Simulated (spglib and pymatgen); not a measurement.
```
CELL_PARAMETERS angstrom
      7.72937     0.00000     0.00000
     -3.86469     6.69383     0.00000
      0.00000     0.00000     3.78494
ATOMIC_POSITIONS crystal
  Sc 0.23368 0.00000 0.00000
  Sc 0.76632 0.76632 0.00000
  Sc 0.00000 0.23368 0.00000
  Sc 0.61170 0.00000 0.50000
  Sc 0.38830 0.38830 0.50000
  Sc 0.00000 0.61170 0.50000
  Co 0.00000 0.00000 0.50000
  Te 0.33333 0.66667 0.00000
  Te 0.66667 0.33333 0.00000
```

Compute the reciprocal basis b1, b2, b3 (a_i·b_j = 2π δ_ij).

rows in 1/Å:
```
0.8129  0.4693  0.0000
0.0000  0.9387  0.0000
0.0000  0.0000  1.6600
```

Zone volume 1.267 Å⁻³.

Reduce the Γ-centred 7×7×12 Monkhorst–Pack mesh by symmetry and time reversal: how many points are left?

56 of 588.

The structure is the DFT-relaxed one (GGA, GGA+U or r2SCAN) of Materials Project entry mp-1206267. By spglib and pymatgen, symprec 0.01 Å.
